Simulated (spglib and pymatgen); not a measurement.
Space group C2/m (No. 12); a = 13.5008 Å, b = 9.0926 Å, c = 11.5719 Å, α = γ = 90.00°, β = 106.81°

```tsv
atom	site	symmetry	x	y	z
Na	4g	2	0.0000	0.3010	0.0000
Na	4i	m	0.1427	0.5000	0.2312
Sr	8j	1	0.0294	0.2218	0.6859
Sr	4f	-1	0.2500	0.2500	0.5000
Sr	4e	-1	0.2500	0.2500	0.0000
Al	4i	m	0.3025	0.0000	0.2674
Al	4i	m	0.0901	0.0000	0.1178
P	8j	1	0.1831	0.2042	0.2285
P	4i	m	0.4093	0.0000	0.1366
P	4i	m	0.0872	0.0000	0.5135
P	4i	m	0.4136	0.0000	0.4879
P	4i	m	0.0902	0.0000	0.9059
```

Primitive lattice vectors (Å):
```
 6.7504  -4.5463   0.0000
 6.7504   4.5463   0.0000
-3.3463   0.0000  11.0775
```

Q: Give the reciprocal lattice vectors (with 2π) and the volume of the Brillouin zone.

A: rows in 1/Å:
```
 0.4654  -0.6910   0.1406
 0.4654   0.6910   0.1406
 0.0000   0.0000   0.5672
```

Zone volume 0.3648 Å⁻³.

Q: How many irreducible k-points remain of a Γ-centred 6×6×4 mesh, with time reversal?

A: 47 of 144.

Structure: Materials Project mp-620652, relaxed with DFT. Analysis: spglib and pymatgen, 0.01 Å.
